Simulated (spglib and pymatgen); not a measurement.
# Lu(Al2Cu)4 in I4/mmm

Space group I4/mmm (No. 139); a = b = 8.706 Å, c = 5.052 Å, α = β = γ = 90.00°

| atom | site | symmetry | x | y | z |
|---|---|---|---|---|---|
| Lu | 2a | 4/mmm | 0.0000 | 0.0000 | 0.0000 |
| Al | 8i | m2m. | 0.0000 | 0.3476 | 0.0000 |
| Al | 8j | m2m. | 0.0000 | 0.2176 | 0.5000 |
| Cu | 8f | ..2/m | 0.2500 | 0.2500 | 0.2500 |

Question: Do the factor-group analysis of the Γ-point phonons.

Answer: Point group 4/mmm, 13 atoms in the primitive cell, 39 modes. Γ = 2A1g + 2A2g + 2B1g + 2B2g + 2Eg + A1u + 5A2u + 2B1u + 3B2u + 8Eu. Acoustic: A2u + Eu. IR active: 4A2u + 7Eu. Raman active: 2A1g + 2B1g + 2B2g + 2Eg. Silent: 2A2g + A1u + 2B1u + 3B2u. (Labels as in phonopy's character tables, standard setting.)

Question: Which tensor components does the point group allow?

Answer: 
```
Quantity                                                                               Result
------------------------  -------------------------------------------------------------------
Point group                                                                             4/mmm
Centre of inversion                                                                       yes
Chiral (Sohncke) group                                                                     no
Spontaneous polarisation                                                            forbidden
Dielectric tensor                                       2 independent; non-zero ε11, ε22, ε33
Piezoelectric tensor                                                                 all zero
Elastic tensor            6 independent; non-zero C11, C12, C13, C22, C23, C33, C44, C55, C66
```

(Cartesian frame: a along x, b in the xy plane; Voigt indices.)

Structure: Materials Project mp-1103511, relaxed with DFT. Analysis: spglib and pymatgen, 0.01 Å.
